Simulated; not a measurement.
## OH on Ta(110): change of the work function

How does OH on the top site change the work function of Ta(110) as the layer fills?

Calculated with an electronic-structure code; plane-wave DFT, PBE, built-in PAW, in the first sound run; inputs show where later runs differ.

Most raw output is cut from this account.

## 1. The structure

The cell holds 4 atoms: 4 Ta. Its edges and angles: a = 2.867 Å, b = 2.867 Å, c = 25.022 Å, α = 90.0°, β = 90.0°, γ = 70.5°. Vacuum lies along c.

## 2. The clean slab

The bare slab comes first, as the zero from which every change is counted. The two lowest layers are held at bulk places and the upper ones relax. The dipole correction removes the false field that a one-sided slab makes across the periodic vacuum, so each face gets a flat vacuum level of its own.

Input file input.yaml:

```yaml
crystal:
  lattice:
    - [2.3405234457, -1.655, 0.0]
    - [2.3405234457, 1.655, 0.0]
    - [0.0, 0.0, 25.0215703372]
  atoms:
    - { symbol: Ta, position: [0.0, 0.0, 0.3596896549] }
    - { symbol: Ta, position: [0.5, 0.5, 0.453229885] }
    - { symbol: Ta, position: [0.0, 0.0, 0.546770115] }
    - { symbol: Ta, position: [0.5, 0.5, 0.6403103451] }
kpoints:
  mp_grid: { grid: [11, 11, 1] }
hamiltonian:
  xc: pbe
scf:
  occupations: { method: fermi_dirac, width: 0.1 }
  convergence: { dr2_threshold: 1.0e-08 }
efield:
  axis: 3
  dipole_correction: true
  ramp_position: 0.97
  ramp_width: 0.06
relax:
  f_tol: 0.02
  max_steps: 60
  constraints: [{ sites: [0, 1] }]
output:
  write_potential: true
  write_density: true
  volumetric_format: npy
```

Run with:

```
dft run input.yaml --threads 4 --pin off --max-ram 6144MiB --backend cpu --events-out ev --progress --plain --runs-dir out
```

Elapsed: 12 s, on 4 threads of Arm Neoverse V2, shared host; peak memory 0.54 GiB.

Step by step:

```
step  energy less that of the first step (eV)  largest force component (eV/Å)
   1                                   0.0000                          0.4103
   2                                   0.0235                          0.8002
   3                                  -0.0193                          0.0148
```

Relaxation step 2 was tried and not accepted.

Forces are held to the 4 operations that the run works with; a distortion that breaks them can't arise in this run.

The atoms that moved most (Å):

```
atom     dx     dy      dz  length
 Ta4  0.000  0.000  -0.087   0.087
```

Numbers from this step:

```yaml
energy_at_zero_smearing: -39726.7063 eV
work_function_upper_face: 4.763 eV
work_function_lower_face: 4.819 eV
dipole_along_the_normal: 0.002365 e·Å
step_between_the_vacuum_levels: -0.05524 eV
```

Running mean over 2.341 Å of the planar mean; the ramp of the sawtooth is left out. Table of electron's electrostatic potential energy less the Fermi level by z:

```
z (Å)  electron's electrostatic potential energy less the Fermi level (eV)
  3.5                                                                 4.82
  4.0                                                                 4.82
  4.5                                                                 4.81
  5.0                                                                 4.80
  5.5                                                                 4.76
  6.0                                                                 4.62
  6.5                                                                 4.21
  7.0                                                                 2.96
  7.5                                                               -0.242
  8.0                                                                -5.20
  8.5                                                                -8.91
  9.0                                                                -10.1
  9.5                                                                -10.1
 10.0                                                                -10.0
 10.5                                                                -10.0
 11.0                                                                -9.98
 11.5                                                                -9.97
 12.0                                                                -9.95
 12.5                                                                -9.94
 13.0                                                                -9.95
 13.5                                                                -10.0
 14.0                                                                -10.3
 14.5                                                                -10.7
 15.0                                                                -10.9
 15.5                                                                -10.6
 16.0                                                                -10.1
 16.5                                                                -8.59
 17.0                                                                -4.59
 17.5                                                                0.275
 18.0                                                                 3.16
 18.5                                                                 4.24
 19.0                                                                 4.60
 19.5                                                                 4.71
 20.0                                                                 4.75
 20.5                                                                 4.76
 21.0                                                                 4.76
 21.5                                                                 4.76
```

The relaxation took 3 steps and lowered the energy by 0.019 eV; the largest force on the free atoms ends at 0.015 eV/Å.

The work function of the upper face is 4.76 eV.

## 3. The covered slab, k-mesh 6×6×1, coverage 0.25 ML

System of this step: OH/Ta(110). The cell holds 18 atoms: 16 Ta, 1 O and 1 H. Cell: a = 5.733 Å, b = 5.733 Å, c = 28.275 Å, α = 90.0°, β = 90.0°, γ = 70.5°. Vacuum lies along c.

The clean slab as it ended is repeated in the plane and the adsorbate is set on one face; the cell's size fixes the coverage, and the k-mesh shrinks with it to keep the sampling density about even. Adsorbate and upper layers relax, since the dipole depends on the height.

Input file input.yaml:

```yaml
crystal:
  lattice:
    - [4.6810468914, -3.31, 0.0]
    - [4.6810468914, 3.31, 0.0]
    - [0.0, 0.0, 28.2749235356]
  atoms:
    - { symbol: Ta, position: [0.0, 0.0, 0.3183032481] }
    - { symbol: Ta, position: [0.25, 0.25, 0.4010806053] }
    - { symbol: Ta, position: [0.0, 0.0, 0.4840286351] }
    - { symbol: Ta, position: [0.25, 0.25, 0.5635708799] }
    - { symbol: Ta, position: [0.0, 0.5, 0.3183032481] }
    - { symbol: Ta, position: [0.25, 0.75, 0.4010806053] }
    - { symbol: Ta, position: [0.0, 0.5, 0.4840286351] }
    - { symbol: Ta, position: [0.25, 0.75, 0.5635708799] }
    - { symbol: Ta, position: [0.5, 0.0, 0.3183032481] }
    - { symbol: Ta, position: [0.75, 0.25, 0.4010806053] }
    - { symbol: Ta, position: [0.5, 0.0, 0.4840286351] }
    - { symbol: Ta, position: [0.75, 0.25, 0.5635708799] }
    - { symbol: Ta, position: [0.5, 0.5, 0.3183032481] }
    - { symbol: Ta, position: [0.75, 0.75, 0.4010806053] }
    - { symbol: Ta, position: [0.5, 0.5, 0.4840286351] }
    - { symbol: Ta, position: [0.75, 0.75, 0.5635708799] }
    - { symbol: O, position: [0.25, 0.25, 0.6470370649] }
    - { symbol: H, position: [0.25, 0.25, 0.6816967519] }
kpoints:
  mp_grid: { grid: [6, 6, 1] }
hamiltonian:
  xc: pbe
scf:
  occupations: { method: fermi_dirac, width: 0.1 }
  convergence: { dr2_threshold: 1.0e-08 }
efield:
  axis: 3
  dipole_correction: true
  ramp_position: 0.97
  ramp_width: 0.06
relax:
  f_tol: 0.02
  max_steps: 60
  constraints: [{ sites: [0, 1, 4, 5, 8, 9, 12, 13] }]
output:
  bader: true
  dos: { projected: true, e_range: [-8, 4] }
  write_potential: true
  write_density: true
  volumetric_format: npy
  elf: true
```

Wall time 5.7 min (4 threads); peak memory 3.1 GiB; 22 min of CPU time.

This run has no spin polarisation although its electron count is odd.

Step by step:

```
step  energy less that of the first step (eV)  largest force component (eV/Å)
   1                                   0.0000                          3.7713
   2                                  -0.9211                          3.0354
   3                                  -1.1967                          3.3158
   4                                  -1.2507                          0.3046
   5                                  -1.2667                          0.9137
   6                                  -1.3015                          0.0240
   7                                  -1.3018                          0.0079
```

The run keeps the 4 symmetry operations that it works with, so distortions that break them were not tested.

The atoms that moved most (Å):

```
atom     dx      dy      dz  length
 Ta4  0.000   0.000   0.397   0.397
 H18  0.000   0.000  -0.085   0.085
 O17  0.000   0.000  -0.065   0.065
Ta12  0.000   0.000  -0.058   0.058
 Ta8  0.000   0.000  -0.058   0.058
Ta16  0.000   0.000  -0.042   0.042
 Ta7  0.000   0.006   0.022   0.023
Ta11  0.000  -0.006   0.022   0.023
```

Final coordinates:

```xyz
18
Lattice="4.6810 -3.3100 0.0000 4.6810 3.3100 0.0000 0.0000 0.0000 28.2749" Properties=species:S:1:pos:R:3
Ta    0.0000    0.0000    9.0000
Ta    2.3405    0.0000   11.3405
Ta    0.0051    0.0000   13.6675
Ta    2.3405    0.0000   16.3324
Ta    2.3405    1.6550    9.0000
Ta    4.6810    1.6550   11.3405
Ta    2.3405    1.6615   13.7081
Ta    4.6810    1.6550   15.8770
Ta    2.3405   -1.6550    9.0000
Ta    4.6810   -1.6550   11.3405
Ta    2.3405   -1.6615   13.7081
Ta    4.6810   -1.6550   15.8770
Ta    4.6810    0.0000    9.0000
Ta    7.0216    0.0000   11.3405
Ta    4.6759    0.0000   13.6675
Ta    7.0216    0.0000   15.8928
O     2.3405    0.0000   18.2297
H     2.3405    0.0000   19.1902
```

Numbers from this step:

| Quantity | Value |
| --- | --- |
| energy at zero smearing | -159490.9976 eV |
| work function, upper face | 3.137 eV |
| work function, lower face | 4.797 eV |
| dipole along the normal | 0.2844 e·Å |
| step between the vacuum levels | -1.661 eV |

Running mean over 2.341 Å of the planar mean; the ramp of the sawtooth is left out. Table of electron's electrostatic potential energy less the Fermi level by z:

```
z (Å)  electron's electrostatic potential energy less the Fermi level (eV)
    4                                                                 4.80
    5                                                                 4.78
    6                                                                 4.60
    7                                                                 2.94
    8                                                                -5.19
    9                                                                -10.1
   10                                                                -10.0
   11                                                                -9.99
   12                                                                -9.95
   13                                                                -9.95
   14                                                                -10.2
   15                                                                -10.3
   16                                                                -10.1
   17                                                                -5.48
   18                                                                 1.48
   19                                                                 2.65
   20                                                                 3.02
   21                                                                 3.13
   22                                                                 3.14
   23                                                                 3.14
   24                                                                 3.14
   25                                                                 3.14
```

The density of states has structure finer than the step of the table below, so its rows give means over 0.25 eV, whole bins alone (the curve runs from -8 to 1.98 eV). Peaks (eV: height): -4.510: 72.4, -1.470: 40.9, -1.260: 43.8, -0.960: 31.9, -0.720: 30.1, -0.360: 32.3, 1.080: 19.9.

The density of states by energy, zero at the Fermi level; means over each step:

energy (eV), density of states (states/eV a cell) and a bar:
```
    -7.75        0.0 
    -7.50        0.1 
    -7.25        0.9 #
    -7.00        0.9 #
    -6.75        1.0 #
    -6.50        0.9 #
    -6.25        1.4 #
    -6.00        2.4 ##
    -5.75        2.3 ##
    -5.50        2.7 ###
    -5.25        1.5 ##
    -5.00        3.1 ###
    -4.75        5.6 ######
    -4.50       20.8 #####################
    -4.25        7.5 #######
    -4.00        9.1 #########
    -3.75       12.3 ############
    -3.50        8.3 ########
    -3.25       15.0 ###############
    -3.00       18.0 ##################
    -2.75       15.5 ###############
    -2.50       10.1 ##########
    -2.25       11.2 ###########
    -2.00        7.9 ########
    -1.75        6.9 #######
    -1.50       30.1 ##############################
    -1.25       28.2 ############################
    -1.00       25.7 ##########################
    -0.75       23.7 ########################
    -0.50       25.2 #########################
    -0.25       25.0 #########################
     0.00       23.8 ########################
     0.25       17.7 ##################
     0.50       12.6 #############
     0.75       12.1 ############
     1.00       11.5 ###########
     1.25        9.7 ##########
     1.50       11.1 ###########
     1.75       11.7 ############
```

Projected DOS per atom over height of the atomic layer and energy from the Fermi level. Layers: Ta4 Ta4 Ta4 Ta3 Ta O H from below.

Ten even steps from '_' (0.0 states/eV) to '@' (6.6 states/eV), each cell a mean:
```
..____....____
..____..______
..____..______
..____..______
::....::::____
--....::::____
::::::::::____
::::::::..____
______________
______..______
..........____
........______
__....________
______________
________::@@__
______________
______________
______________
______________
______________
______________
______________
```
Columns: height of the atomic layer (Å) from 9 to 19.2 (not evenly spaced); rows upwards: energy from the Fermi level (eV) from -7.96 to 1.95.

Valence density in the ca plane at fractional y = 0.250, with atoms of Ta and O and H within 0.2 Å of it. It is the smooth field of the valence electrons, not physical close to the nuclei.

Values in e/Å³, 8 rows by 16 columns, each cell a mean:
```
0.3 0.4 0.9 0.3 0.3 0.3 0.8 0.5 0.1 0.0 0.0 0.0 0.0 0.0 0.0 0.0
0.2 1.8 3.7 0.5 0.2 0.4 3.3 2.3 0.1 0.0 0.0 0.0 0.0 0.0 0.0 0.0
0.2 1.4 3.1 0.4 0.2 0.4 2.8 1.8 0.1 0.0 0.0 0.0 0.0 0.0 0.0 0.0
0.3 0.3 0.5 0.3 0.3 0.3 0.4 0.3 0.1 0.0 0.0 0.0 0.0 0.0 0.0 0.0
0.3 0.4 0.9 0.3 0.3 0.2 0.4 0.9 0.3 0.3 0.0 0.0 0.0 0.0 0.0 0.0
0.2 1.8 3.7 0.5 0.2 0.2 1.7 3.7 1.8 3.7 0.5 0.0 0.0 0.0 0.0 0.0
0.2 1.4 3.1 0.4 0.2 0.2 1.3 3.2 1.3 2.5 0.3 0.0 0.0 0.0 0.0 0.0
0.3 0.3 0.5 0.2 0.3 0.2 0.3 0.5 0.2 0.1 0.0 0.0 0.0 0.0 0.0 0.0
```
Columns run along c (16.0 Å, from fractional 0.33 to 0.89 of the cell), rows up along a (5.7 Å). Atoms in or near the plane, at fractional coordinates: Ta at (0.40, 0.25), Ta at (0.58, 0.25), Ta at (0.40, 0.75), Ta at (0.56, 0.75), O at (0.64, 0.25), H at (0.68, 0.25).

Electrostatic potential energy in the ca plane at fractional y = 0.250, with atoms of Ta and O and H within 0.2 Å of it. With pseudopotentials it is smooth inside the atoms' cores, unlike the true potential.

Ten even steps from '0' (-58 eV) to '9' (8 eV), each cell a mean:
```
89998888999989999888899999999999999999999999
99987545799999998645689999999999999999999999
99974002589999986200379999999999999999999999
99973000589999985100268999999999999999999999
99974102589999986201379999999999999999999999
99987545799999998645689999999999999999999999
89998888999989999888899999999999999999999999
89999888999988999998899999999999999999999999
99998667899999999976678999999999999999999999
99985324689999999752247865788999999999999999
99973001589999998620016631344899999999999999
99973001589999998620016631344899999999999999
99985324689999999752247865788999999999999999
99998767899999999976678999999999999999999999
89999889999988999998899999999999999999999999
```
Columns run along c (16.0 Å, from fractional 0.33 to 0.89 of the cell; values clipped at the 3rd and 97th percentile), rows up along a (5.7 Å). Atoms in or near the plane, at fractional coordinates: Ta at (0.40, 0.25), Ta at (0.58, 0.25), Ta at (0.40, 0.75), Ta at (0.56, 0.75), O at (0.64, 0.25), H at (0.68, 0.25).

ELF in the ca plane at fractional y = 0.250, with atoms of Ta and O and H within 0.2 Å of it. It is the smooth field of the valence electrons, not physical close to the nuclei.

Ten even steps from '0' (0.00) to '9' (0.96), each cell a mean:
```
34442222354333453222232100000000000000000000
34422564234333542465311100000000000000000000
44325656424434533656630000000000000000000000
45336416524444534623740000000000000000000000
44325656424434533656630000000000000000000000
34422554234333542455311100000000000000000000
34442222354333453222332100000000000000000000
34543223454333455433332123210000000000000000
34432332244333344224421366532100000000000000
34324666324433442256761588777520000000000000
45326526524444441374373675799851000000000000
45326526524444441374373675799851000000000000
34324776324433442157761588777520000000000000
34432332244333344224421367532100000000000000
34543223455333455433432123210000000000000000
```
Columns run along c (16.0 Å, from fractional 0.33 to 0.89 of the cell), rows up along a (5.7 Å). Atoms in or near the plane, at fractional coordinates: Ta at (0.40, 0.25), Ta at (0.58, 0.25), Ta at (0.40, 0.75), Ta at (0.56, 0.75), O at (0.64, 0.25), H at (0.68, 0.25).

The relaxation took 7 steps and lowered the energy by 1.3 eV; the largest force on the free atoms ends at 0.0079 eV/Å.

By hand: a sheet of dipoles makes a step −p/(ε₀A) in the electron's potential. With e/ε₀ = 180.95 V·Å, p = 0.2844 e·Å and A = 30.99 Å², that is −180.95 × (0.2844) / 30.99 = -1.661 eV, and the two vacuum levels of the run differ by -1.661 eV.

The covered face has 3.14 eV, -1.63 eV against the clean one; the bare back face has moved by -0.02 eV, a measure of how thin the slab is.

(Continued in part 2 of 3.)

[Logs are printed without paths, hosts, clocks, repeated set-up lines and the standing remarks that a program may print on its own settings, such as how far it seeks lower states.]

[Hosts, paths, dates, database ids (printed as entryN), source tags and the programs' standing remarks are cut or masked in the printed files.]

[Maps of the electrostatic potential energy from the program leave out the sawtooth potential of an applied field or a dipole correction, so their vacuum need not be flat; planar profiles and work functions include it.]

[The density of states shown here was stored with 400 of the rows of the run's finer table, so its peaks can read low, often by over a quarter, or be missed, and its means over a window can be off by a tenth or more.]
